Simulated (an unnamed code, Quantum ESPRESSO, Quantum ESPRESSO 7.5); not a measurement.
**2H-VOSe, 1 layer in an electric field**

How does 2H-VOSe, 1 layer respond to a gate-like field without added charge?

Method: plane-wave DFT, PBE, GBRV ultrasoft pseudopotentials (geometry and cross-check by the unnamed code with PAW datasets; geometry under PBE), in Quantum ESPRESSO 7.5.

### Step 1. The starting structure

The cell holds 3 atoms: 1 Se, 1 V and 1 O. Its edges and angles: a = 3.073 Å, b = 3.073 Å, c = 19.938 Å, α = 90.0°, β = 90.0°, γ = 120.0°. It derives from VOSe. Vacuum lies along c.

This sheet is a model structure: its symmetry is held, and its stability is not tested here.

### Step 2. Relaxation with the unnamed code

The geometry comes first, from a plane-wave PAW code, so that the later runs on this slab share one structure.

The input, input.yaml:

```yaml
crystal:
  lattice:
    - [3.072714, 0.0, 0.0]
    - [-1.536357, 2.6610483826, 0.0]
    - [0.0, 0.0, 19.9378148083]
  atoms:
    - { symbol: Se, position: [0.3333333333, 0.6666666667, 0.4263255568] }
    - { symbol: V, position: [0.0, 0.0, 0.5214530068], spin: 1.0 }
    - { symbol: O, position: [0.3333333333, 0.6666666667, 0.5736744432] }
magnetization:
  spin_polarized: true
kpoints:
  mp_grid: { grid: [12, 12, 1] }
hamiltonian:
  xc: pbe
scf:
  occupations: { method: fermi_dirac, width: 0.05 }
  convergence: { dr2_threshold: 1.0e-08 }
efield:
  axis: 3
  dipole_correction: true
  ramp_position: 0.97
  ramp_width: 0.04
relax:
  f_tol: 0.01
  cell: { fix: [c, alpha, beta] }
output:
  write_potential: true
  write_density: true
  volumetric_format: npy
```

Launch:

```sh
> dft run input.yaml --threads 4 --pin off --max-ram 8192MiB --backend cpu --events-out ev --progress --plain --runs-dir out
```

Numbers of over 12 decimals in the logs are rounded to 6 here.

Output:

```text
Warning: relax.cell: scf.convergence.dr2_threshold = 1e-8 eV is looser than the 3e-10 eV advised for a relaxation that steers and ends on the stress (1e-10 eV for each atom of the cell: 3). What an SCF threshold leaves in a stress goes as its square root, and in the free energy as the threshold itself, and one threshold admits the most on a small cell: [figures from the program's tests cut] Set scf.convergence.dr2_threshold to 3e-10 eV or tighter. The threshold is an SCF's pass mark: one that does not reach it within its budget of iterations ends unconverged, or closes short of it on a stop that the run arms, and scf.convergence.dr2_threshold's page says what that costs each kind of run
Engine: dft, aarch64-unknown-linux-gnu
Pseudopotentials: kind: paw
Pseudopotential: Se, paw, valence charge 16, recommended cutoff 420 eV (normal), Se.paw
Pseudopotential: V, paw, valence charge 13, recommended cutoff 420 eV (normal), V.paw
Pseudopotential: O, paw, valence charge 6, recommended cutoff 420 eV (normal), O.paw
Functional definition: PBE
  parameter kappa = 0.804
  parameter beta = 0.066725
  exchange = pbe_x(kappa = kappa, mu = beta*pi^2/3)
  correlation = pbe_c(beta = beta)
Crystal: 3 atoms, lattice volume = 163.024 Å³
Basis set: ecut = 420 eV, 3151 PW (Γ), exchange–correlation on 48×48×270 points (8 copies of the dense FFT grid, shifted against one another)
Bands: 22, of which v1, the nominal top of the filled ones, is band 18 counted from 1 (17 counted from 0)
Symmetry: 6 space group operations
k-points: 19 of 144 (time reversal used)
Non-local potential: Se, projectors of the file, l = 0: 2, l = 1: 2, l = 2: 3, l = 3: 1
Non-local potential: V, projectors of the file, l = 0: 3, l = 1: 2, l = 2: 3, l = 3: 1
Non-local potential: O, projectors of the file, l = 0: 2, l = 1: 2, l = 2: 1
PAW form: soft (Blöchl's): semilocal exchange-correlation on the pseudo side does not see the compensation charge
PAW one-centre angular grid: Se, 590 points (default); XC on 64 Gauss nodes
PAW one-centre angular grid: V, 590 points (default); XC on 64 Gauss nodes
PAW one-centre angular grid: O, 110 points (default); XC on 64 Gauss nodes
Initial density: superposition of atomic densities (neutral atoms: chi_scale 0, normalization atom)
Starting moments: Σ|m| = 1 μB on 1 of 3 sites
Initial wavefunctions: pseudopotential atomic-orbital guess
Functional: x = pbe(κ = 0.804, μ = 0.219515), c = pbe(β = 0.066725)
SCF iter   1: F=—  HF=-8952.576929 eV  |F-HF|=—  |Δ(HF+E_count)|=         —  Δρ=3.50e-2 (↑3.50e-2 ↓3.21e-2)  dr2=1.12e1  dr2_m=2.59e-2  M=0.933 μB ∫|m|=1.028 μB  β_m=1.00  ethr=3.10e-3  p=-0.000 e·Å  D=-9.05e-6 V/Å  ΔV_dip=0.00 eV  dr2_dipole=9.75e-1  V_vac-E_F(+/−)=6.75/6.75 eV  ⟨swp⟩=8.6  Hψ=4318  notcnv=0
Mixer restart at iter 1: flushing history
efield: sawtooth ramp at fractional position 0.9700 (set: `efield.ramp_position`, or a place that a band, a saddle search or an elastic batch's reference lends), width 0.0400; the density the first Hamiltonian is built on has a dipole p = -0.000 e·Å; the dipole correction subtracts the counter field D = -9.05e-6 V/Å, which shifts the + side's vacuum level by +0.00 eV against the − side's; the planar-averaged density in the ramp window peaks in size at 7.7e-6 e/Å³
preconditioner: auto → LDOS  [metal: Δε(μ)=0.102 eV  Ē_g=9.209 eV  σ=0.050 eV  W_gap=0.40  n_scr=12 (ndim 8)  ℏωp=12.0 eV  f_vac=0.682  D(μ)=1.72/eV (n_scr^D=8)]
spin=Collinear: LDOS preconditioning applied to the charge; magnetization (m = ρ↑ − ρ↓) channel mixes plain (no charge-response kernel on spin).
SCF iter   2: F=—  HF=-8950.784050 eV  |F-HF|=—  |Δ(HF+E_count)|=    1.79e0  Δρ=1.77e-2 (↑1.77e-2 ↓1.76e-2)  dr2=3.16e0  dr2_m=2.22e-3  M=0.913 μB ∫|m|=1.096 μB  β_m=1.00  ethr=3.10e-3  p=-0.063 e·Å  D=-6.99e-2 V/Å  ΔV_dip=1.39 eV  dr2_dipole=1.78e-1  V_vac-E_F(+/−)=6.65/5.26 eV  ⟨swp⟩=2.0  Hψ=1629  notcnv=0  κ⁻¹=1.0e0(r=1)
SCF iter   3: F=—  HF=-8950.123002 eV  |F-HF|=—  |Δ(HF+E_count)|=   6.61e-1  Δρ=5.02e-3 (↑5.02e-3 ↓4.53e-3)  dr2=9.08e-2  dr2_m=8.08e-4  M=0.872 μB ∫|m|=1.122 μB  β_m=1.00  ethr=3.10e-3  p=-0.094 e·Å  D=-1.04e-1 V/Å  ΔV_dip=2.07 eV  dr2_dipole=5.57e-4  V_vac-E_F(+/−)=6.58/4.50 eV  ⟨swp⟩=2.1  Hψ=1536  notcnv=0  κ⁻¹=4.2e-2(r=2)
SCF iter   4: F=—  HF=-8950.137005 eV  |F-HF|=—  |Δ(HF+E_count)|=         —  Δρ=3.15e-3 (↑3.15e-3 ↓2.73e-3)  dr2=3.14e-2  dr2_m=2.60e-3  M=0.823 μB ∫|m|=1.037 μB  β_m=1.00  ethr=2.59e-4  p=-0.085 e·Å  D=-9.48e-2 V/Å  ΔV_dip=1.89 eV  dr2_dipole=1.72e-3  V_vac-E_F(+/−)=6.62/4.73 eV  ⟨swp⟩=3.0  Hψ=1623  notcnv=0  κ⁻¹=4.2e-2(r=2)
SCF iter   5: F=—  HF=-8950.137972 eV  |F-HF|=—  |Δ(HF+E_count)|=         —  Δρ=1.99e-3 (↑1.83e-3 ↓1.99e-3)  dr2=1.07e-2  dr2_m=6.30e-4  M=0.803 μB ∫|m|=1.001 μB  β_m=1.00  ethr=8.98e-5  p=-0.089 e·Å  D=-9.85e-2 V/Å  ΔV_dip=1.96 eV  dr2_dipole=7.12e-4  V_vac-E_F(+/−)=6.60/4.63 eV  ⟨swp⟩=1.9  Hψ=980  notcnv=0  κ⁻¹=4.2e-2(r=2)
SCF iter   6: F=—  HF=-8950.144062 eV  |F-HF|=—  |Δ(HF+E_count)|=   6.09e-3  Δρ=1.35e-3 (↑1.31e-3 ↓1.35e-3)  dr2=3.67e-3  dr2_m=1.54e-4  M=0.796 μB ∫|m|=0.983 μB  β_m=1.00  ethr=3.05e-5  p=-0.090 e·Å  D=-1.00e-1 V/Å  ΔV_dip=2.00 eV  dr2_dipole=4.34e-6  V_vac-E_F(+/−)=6.60/4.59 eV  ⟨swp⟩=1.8  Hψ=980  notcnv=0  κ⁻¹=3.6e-4(r=3)
SCF iter   7: F=—  HF=-8950.150039 eV  |F-HF|=—  |Δ(HF+E_count)|=   5.98e-3  Δρ=6.14e-4 (↑4.36e-4 ↓6.14e-4)  dr2=1.09e-3  dr2_m=6.33e-5  M=0.796 μB ∫|m|=0.975 μB  β_m=1.00  ethr=1.05e-5  p=-0.089 e·Å  D=-9.88e-2 V/Å  ΔV_dip=1.97 eV  dr2_dipole=1.36e-5  V_vac-E_F(+/−)=6.59/4.62 eV  ⟨swp⟩=2.0  Hψ=1324  notcnv=0  κ⁻¹=3.1e-5(r=4)
SCF iter   8: F=—  HF=-8950.151213 eV  |F-HF|=—  |Δ(HF+E_count)|=   1.17e-3  Δρ=3.34e-4 (↑3.30e-4 ↓3.34e-4)  dr2=2.28e-4  dr2_m=7.93e-5  M=0.804 μB ∫|m|=0.994 μB  β_m=1.00  ethr=3.11e-6  p=-0.089 e·Å  D=-9.85e-2 V/Å  ΔV_dip=1.96 eV  dr2_dipole=2.56e-5  V_vac-E_F(+/−)=6.57/4.61 eV  ⟨swp⟩=2.0  Hψ=1078  notcnv=0  κ⁻¹=4.8e-6(r=5)
SCF iter   9: F=—  HF=-8950.151895 eV  |F-HF|=—  |Δ(HF+E_count)|=   6.81e-4  Δρ=2.30e-4 (↑2.01e-4 ↓2.30e-4)  dr2=5.21e-4  dr2_m=1.04e-5  M=0.819 μB ∫|m|=1.030 μB  β_m=1.00  ethr=6.51e-7  p=-0.087 e·Å  D=-9.71e-2 V/Å  ΔV_dip=1.94 eV  dr2_dipole=7.60e-5  V_vac-E_F(+/−)=6.56/4.62 eV  ⟨swp⟩=2.4  Hψ=1531  notcnv=0  κ⁻¹=1.6e-6(r=6)
[...]
iter 1 solved again at ethr=2.89e-7 eV; its pass at ethr=3.10e-3 eV (dr2=1.01e-4 eV) is discarded
SCF iter   1: F=—  HF=-8950.449057 eV  |F-HF|=—  |Δ(HF+E_count)|=         —  Δρ=3.90e-5 (↑3.90e-5 ↓3.78e-5)  dr2=2.62e-6  dr2_m=3.31e-9  M=0.646 μB ∫|m|=0.757 μB  β_m=1.00  ethr=2.89e-7  p=-0.048 e·Å  D=-5.43e-2 V/Å  ΔV_dip=1.08 eV  dr2_dipole=1.28e-7  V_vac-E_F(+/−)=5.81/4.72 eV  ⟨swp⟩=4.0  Hψ=6992  notcnv=0
efield: sawtooth ramp at fractional position 0.9700 (set: `efield.ramp_position`, or a place that a band, a saddle search or an elastic batch's reference lends), width 0.0400; the density the first Hamiltonian is built on has a dipole p = -0.048 e·Å; the dipole correction subtracts the counter field D = -5.43e-2 V/Å, which shifts the + side's vacuum level by +1.08 eV against the − side's; the planar-averaged density in the ramp window peaks in size at 9.7e-6 e/Å³
preconditioner: auto → LDOS  [metal: Δε(μ)=0.032 eV  Ē_g=8.524 eV  σ=0.050 eV  W_gap=0.16  n_scr=10 (ndim 8)  ℏωp=12.1 eV  f_vac=0.706  D(μ)=2.03/eV (n_scr^D=8)]
spin=Collinear: LDOS preconditioning applied to the charge; magnetization (m = ρ↑ − ρ↓) channel mixes plain (no charge-response kernel on spin).
SCF iter   2: F=—  HF=-8950.449091 eV  |F-HF|=—  |Δ(HF+E_count)|=   3.37e-5  Δρ=2.59e-5 (↑2.59e-5 ↓2.59e-5)  dr2=1.01e-6  dr2_m=1.38e-10  M=0.646 μB ∫|m|=0.757 μB  β_m=1.00  ethr=7.49e-9  p=-0.048 e·Å  D=-5.43e-2 V/Å  ΔV_dip=1.08 eV  dr2_dipole=5.74e-9  V_vac-E_F(+/−)=5.81/4.72 eV  ⟨swp⟩=2.3  Hψ=1323  notcnv=0  κ⁻¹=1.0e0(r=1)
SCF iter   3: F=—  HF=-8950.449091 eV  |F-HF|=—  |Δ(HF+E_count)|=   5.84e-7  Δρ=1.41e-5 (↑1.39e-5 ↓1.41e-5)  dr2=4.02e-7  dr2_m=1.56e-10  M=0.646 μB ∫|m|=0.757 μB  β_m=1.00  ethr=2.88e-9  p=-0.048 e·Å  D=-5.43e-2 V/Å  ΔV_dip=1.08 eV  dr2_dipole=6.79e-9  V_vac-E_F(+/−)=5.81/4.72 eV  ⟨swp⟩=1.9  Hψ=966  notcnv=0  κ⁻¹=4.3e-2(r=2)
SCF iter   4: F=—  HF=-8950.449091 eV  |F-HF|=—  |Δ(HF+E_count)|=   2.84e-7  Δρ=4.31e-6 (↑4.31e-6 ↓3.96e-6)  dr2=8.31e-8  dr2_m=4.47e-10  M=0.646 μB ∫|m|=0.757 μB  β_m=1.00  ethr=1.15e-9  p=-0.048 e·Å  D=-5.43e-2 V/Å  ΔV_dip=1.08 eV  dr2_dipole=3.63e-9  V_vac-E_F(+/−)=5.81/4.72 eV  ⟨swp⟩=2.0  Hψ=1044  notcnv=0  κ⁻¹=6.0e-3(r=3)
SCF iter   5: F=—  HF=-8950.449092 eV  |F-HF|=—  |Δ(HF+E_count)|=   6.04e-8  Δρ=1.70e-6 (↑1.70e-6 ↓1.52e-6)  dr2=3.04e-9  dr2_m=1.21e-9  M=0.646 μB ∫|m|=0.757 μB  β_m=1.00  ethr=2.37e-10  p=-0.048 e·Å  D=-5.43e-2 V/Å  ΔV_dip=1.08 eV  dr2_dipole=8.90e-12  V_vac-E_F(+/−)=5.81/4.72 eV  ⟨swp⟩=2.1  Hψ=1063  notcnv=0  κ⁻¹=2.2e-3(r=4)
SCF iter   6: F=—  HF=-8950.449092 eV  |F-HF|=—  |Δ(HF+E_count)|=   5.33e-8  Δρ=5.38e-7 (↑5.38e-7 ↓4.29e-7)  dr2=4.08e-10  dr2_m=1.17e-10  M=0.646 μB ∫|m|=0.757 μB  β_m=1.00  ethr=8.69e-12  p=-0.048 e·Å  D=-5.43e-2 V/Å  ΔV_dip=1.08 eV  dr2_dipole=5.80e-11  V_vac-E_F(+/−)=5.81/4.72 eV  ⟨swp⟩=3.9  Hψ=1870  notcnv=0  κ⁻¹=2.7e-4(r=5)
SCF iter   7: F=-8950.449092 eV  HF=-8950.449092 eV  |F-HF|=1.29e-8  |Δ(HF+E_count)|=   2.78e-8  Δρ=6.66e-7 (↑3.34e-7 ↓6.66e-7)  dr2=6.82e-10  dr2_m=2.96e-10  M=0.646 μB ∫|m|=0.757 μB  ethr=1.17e-12  p=-0.048 e·Å  D=-5.43e-2 V/Å  ΔV_dip=1.08 eV  dr2_dipole=3.09e-11  V_vac-E_F(+/−)=5.81/4.72 eV  ⟨swp⟩=6.7  Hψ=4864  notcnv=0
SCF 7 converged in 7 iterations: F = -8950.449092 eV  dr2 = 6.82e-10
relax step   7: F+E_penalty+E_count = -8950.44909162 eV  Δ(F+E_penalty+E_count) = +1.902e-3 eV  max|allowed force component| = 5.504e-4 eV/Å  Δτ_max = 0.0000 Å  P = -0.017 GPa  Ω = 158.824 Å³  fix = [c, alpha, beta]  reactions: c -0.001 GPa  stress off target by 2.49e-2 GPa on what of the cell is left free  SCF on the basis re-selected at this cell (its energy is not comparable with the rows above)  (7 SCF iters)
basis re-selected at this cell: Δ(F+E_penalty+E_count) = +1.902e-3 eV, ΔP = -0.020 GPa vs the last step (what re-selecting the basis moved, of the pressure what is left beyond the Pulay correction that the steps carried, after the strain that the cell walked since its last selection, with what the two solves' SCF thresholds leave and, on support functions, any second-order correction that the steps lacked; it is no m [...]
WARN: The output density's exchange-correlation potential varies sharply where the density is thin. Do not read a vacuum level from v_tot or v_xc, or from such a field of the output density. On a cell that repeats whose density bears no net charge and no dipole along the vacuum's axis use v_es (v_loc + v_h of the components); under efield.dipole_correction with no amplitude use v_es + v_field, which holds any externa [...]
SCF converged after 7 iterations
Stability not checked: this state was not tested for a lower state beside it, because the mixer in use, unlike msr1, does not test its closes by its own steps (another_mixer; see scf.mixing.algorithm and scf.lower_state_search)
Magnetization: 0.6460 μB (17.8230 up, 17.1770 down)
Absolute magnetization: 0.7543 μB (∫|ρ↑−ρ↓|, with the PAW one-centre terms)
Spin contamination: 0.0095 ħ² per cell (⟨S²⟩ above its minimum at these occupations)
Per-site moments (μB) at R_I (Å): [(-0.038401, 1.032884), (0.437129, 0.811895), (0.052380, 0.811895)]
Free energy (F): -8950.449092 eV
Harris-Foulkes:  -8950.449092 eV  (|F-HF|=1.29e-8)
Internal energy: -8950.432710 eV  (E = F + TS)
E sigma→0 (E₀):  -8950.440901 eV
Entropy (-TS):   -0.016381 eV (-5.460 meV/atom)
Fermi energy:    -0.652107 eV
Dipole field:    D = -0.054328 V/Å  (p = -0.047685 e·Å, saw-weighted, corrected)
Work function:   Φ+ = 5.8081 eV   Φ− = 4.7249 eV
Levels:          The Fermi level and band energies are counted from a zero that moves with the ramp; work functions are not
--- Per-component energies (eV) ---
  E_band       = -979.000716
  E_kinetic    = 629.230433
  E_local      = -32783.907558  (includes V_loc(G=0)·N_el)
  E_nonlocal   = -594.400017
  E_hartree    = 16070.342503
  E_xc         = -308.609775
  E_vxc        = -357.902815  (∫ρ·V_xc dr)
  E_paw        = -3180.871200  (= ΣΔE_a)
  E_vpaw       = -12.664275  (= ΣTr[D̂ρ^β])
  E_aug_tail   = 0.002147  (compensation charges beyond the density's cutoff)
  E_efield     = 0.001295  (sawtooth field / dipole correction)
  E_vefield    = -0.045274  (∫n·V_field dr)
  E_ewald      = 11217.779461
  E_smearing   = -0.016381  (= −TS)
  E_closure    = -0.000000  (closes the sum)
  Σ components = -8950.449092   (vs F -8950.449092, Δ=0.00e0)
--- Forces (eV/Å), atoms counted from 1 ---
  atom   1  Se    -0.00000000    -0.00000000     0.00009310
  atom   2  V     -0.00000000    -0.00000000     0.00045658
  atom   3  O      0.00000000    -0.00000000    -0.00055083
  max |Σ_I F_I| component: 1.15e-6 eV/Å
--- Stress (GPa, compression-positive) ---
       -0.024876       0.000000       0.000000
        0.000000      -0.024876       0.000000
       -0.000000       0.000000      -0.000545
  P = ⅓ Tr σ = -0.0168 GPa (-0.168 kbar)
--- Band table (eV; the first three rows and the last of 38) ---
  k-point 0 ↑: bands = [... 14 lower, -4.0277, -1.4559, -1.4559, 0.1710, 1.5857, 1.5857, 2.4018, 2.4018]
  k-point 1 ↑: bands = [... 14 lower, -3.9195, -1.6639, -1.5311, 0.0638, 1.4450, 1.6073, 1.8734, 2.2865]
  k-point 2 ↑: bands = [... 14 lower, -3.6689, -2.4078, -1.6969, -0.3284, 0.8040, 1.4894, 1.5847, 2.1664]
  k-point 18 ↓: bands = [... 14 lower, -5.2202, -4.8719, -2.4707, -0.8180, 0.4010, 1.3159, 1.9580, 2.0932]
--- Relaxed structure (6 steps of the walk, 6 accepted, 1 SCFs on fresh bases) ---
  F+E_penalty+E_count = -8950.44909162 eV   max|allowed force component| = 5.504e-4 eV/Å   (the final SCF, on the basis selected at the relaxed cell)
  cell:  # Å, volume = 158.8237 Å³
    - [3.032868, -1.4745868431918513e-18, 0]
    - [-1.516434, 2.626541, 0]
    - [0, 0, 19.9378148083]
  atoms:
    - { symbol: Se, position: [0.333333, 0.666667, 0.432275] }
    - { symbol: V, position: [4.2931549194659205e-19, -3.700743415524894e-17, 0.522049] }
    - { symbol: O, position: [0.333333, 0.666667, 0.567129] }
```

The job ended after 27 s (4 threads of Arm Neoverse V2, shared host; peak memory 0.59 GiB; 1.7 min of CPU time).

Relaxation path:

```
step  energy less that of the first step (eV)  largest force component (eV/Å)  pressure (GPa)  volume (Å³)
   1                                   0.0000                          2.2561           -3.41       163.02
   2                                  -0.1980                          1.3002           -0.07       165.39
   3                                  -0.2973                          0.2065           -0.26       159.06
   4                                  -0.2993                          0.0212            0.03       158.64
   5                                  -0.2992                          0.0102            0.01       158.75
   6                                  -0.2992                          0.0002            0.00       158.82
  7*                                  -0.2973                          0.0006           -0.02       158.82
```

Relaxation steps marked * repeat the geometry before them on a plane-wave basis chosen anew for their cell, so energy and pressure can jump there.

```csv
cell as run,before,after,change
a (Å),3.073,3.033,-1.3 %
b (Å),3.073,3.033,-1.3 %
```

The atoms that moved most (Å, along periodic axes as changes of fractional coordinates times the final cell, across vacuum about the mean position):

```csv
atom,dx,dy,dz,length
O3,0.000,0.000,-0.131,0.131
Se1,0.000,0.000,0.119,0.119
V2,0.000,0.000,0.012,0.012
```

Final coordinates:

```
Se V O
1.0
     3.03287    0.00000    0.00000
    -1.51643    2.62654    0.00000
     0.00000    0.00000   19.93781
Se V O
1 1 1
Direct
  0.33333 0.66667 0.43228
  0.00000 0.00000 0.52205
  0.33333 0.66667 0.56713
```

Numbers from this step:

```
free energy                     : -8950.4491 eV
energy at zero smearing         : -8950.4409 eV
smearing term TS                : 0.01638 eV
Fermi energy                    : -0.6521 eV
magnetization                   : 0.6460 μB
absolute magnetization          : 0.7543 μB
site moments                    : -0.03840, 0.4371, 0.05238 μB
symmetry operations             : 6
work function of the upper face : 5.808 eV
work function of the lower face : 4.725 eV
dipole along the normal         : -0.04768 e·Å
```

[end of part 1 of 6]

[Logs are printed without paths, hosts, clocks, repeated set-up lines and the standing remarks that a program may print on its own settings, such as how far it seeks lower states.]

[Hosts, paths, dates, database ids (printed as entryN), source tags and the programs' standing remarks are cut or masked in the printed files.]

[Maps of the electrostatic potential energy from the unnamed code leave out the sawtooth potential of an applied field or a dipole correction, so their vacuum need not be flat; planar profiles and work functions include it.]
